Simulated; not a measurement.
Entries from a set of simulations; values are calculated unless marked as measured.

## Twisted graphene double bilayer, 46.83° (152 atoms): cheaper and dearer calculations compared

The cell holds 152 atoms: 152 C. Its edges and angles: a = 10.723 Å, b = 10.723 Å, c = 24.180 Å, α = 90.0°, β = 90.0°, γ = 120.0°. It derives from C (graphene). graphene (a = 2.46 A) under graphene (a = 2.46 A), double bilayer, commensurate cell of 19 unit cells a layer, twist 46.83 deg; facing atoms 3.33, 3.52, 3.33 A apart; 14 A of vacuum; minimised with a classical potential. Regions: layer 1, 38 atoms (38 C); layer 2, 38 atoms (38 C); layer 3, 38 atoms (38 C); layer 4, 38 atoms (38 C). Vacuum lies along c.

| Item | Value |
| --- | --- |
| method | Kohn-Sham DFT, PBE+D3(BJ), PAW (set soft_2), plane waves (and 2 further levels or steps) |
| program | unnamed code |
| settings of one run | cutoff 420 eV, 2×2×1 k-mesh, Gaussian occupations, smearing width 0.025 eV, threads 8, repeats 1×1×1 |
| cost | 7 runs, 5.3 min in all on 8 threads of Intel Xeon Platinum 8488C (Sapphire Rapids), shared host (the runs of this entry) |
| notes | The program’s warnings: structure snapped to symmetry and xc potential rough in thin density. The potential stands 4.27 eV above the Fermi level over the upper face and 4.27 eV under the lower one, a reading of the work function, with no dipole correction. The Fermi level falls in a spacing of 1.6 eV between levels, so it is uncertain by that much. |
| free energy per atom | -251.0701 eV/atom |
| r.m.s. force component | 0.01343 eV/Å |
| potential in mid-vacuum, over the Fermi level | 4.266 eV |
| wall time of the 6 DFT runs | 5.3 min |

Accuracy = "medium" had no effect here: forces stay within 0.002 meV/Å and the energy within 0.002 meV/atom. Among the changes of functional, dispersion, potentials or spin set against this reference that can be judged, functional BLYP+D3(BJ) moves the forces most, by 9.4 meV/Å r.m.s. Left aside here: spin polarised (0.005 meV/Å).

[Hosts, paths, dates, database ids (printed as entryN), source tags and the programs' standing remarks are cut or masked in the printed files.]
